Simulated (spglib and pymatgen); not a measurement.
# PrSnRu: one structure

```cif
data_Pr4Ru4Sn4
_chemical_formula_sum 'Pr4 Sn4 Ru4'
_space_group_name_H-M_alt 'Pnma'
_space_group_IT_number 62
_space_group_name_Hall '-P 2ac 2n'
_cell_length_a 7.67894
_cell_length_b 4.86709
_cell_length_c 7.36941
_cell_angle_alpha 90.000
_cell_angle_beta 90.000
_cell_angle_gamma 90.000
loop_
_atom_site_label
_atom_site_type_symbol
_atom_site_symmetry_multiplicity
_atom_site_Wyckoff_symbol
_atom_site_fract_x
_atom_site_fract_y
_atom_site_fract_z
_atom_site_occupancy
Pr1 Pr 4 c 0.03370 0.75000 0.30877 1
Sn1 Sn 4 c 0.30585 0.25000 0.38708 1
Ru1 Ru 4 c 0.15059 0.25000 0.05764 1
```

Question: List the strongest reflections for Mo Kα radiation (λ = 0.71073 Å).

Answer: Simulated powder pattern, Mo Kα, λ = 0.71073 Å (kinematic, ideal powder, no thermal factors, no anomalous dispersion; the 30 strongest lines at most, above 1 %, up to 2θ = 45°):

```csv
2θ (°),d (Å),I/Imax (%),hkl
7.66,5.317,9.9,(101)
12.28,3.322,12,(102)
14.64,2.790,100,(211)
14.88,2.744,79,(112)
15.36,2.659,22,(202)
16.79,2.434,64,(020)
16.90,2.418,43,(301)
17.47,2.340,15,(103)
17.52,2.333,19,(212)
18.65,2.193,48,(013)
18.89,2.165,15,(311)
21.22,1.930,8.4,(312)
22.06,1.858,11,(401)
22.84,1.795,15,(222)
23.63,1.736,8.0,(411)
23.91,1.715,32,(321)
24.33,1.687,12,(123)
27.85,1.477,11,(421)
28.08,1.465,16,(231)
28.22,1.458,13,(132)
28.42,1.447,7.3,(105)
28.79,1.429,24,(314)
30.27,1.361,9.4,(512)
30.44,1.354,11,(033)
32.82,1.258,7.8,(513)
33.20,1.244,9.0,(125)
33.37,1.238,11,(610)
33.96,1.217,8.0,(040)
37.71,1.100,10,(334)
38.17,1.087,7.3,(341)
```

Structure: Materials Project mp-21010, relaxed with DFT. Analysis: spglib and pymatgen, 0.01 Å.
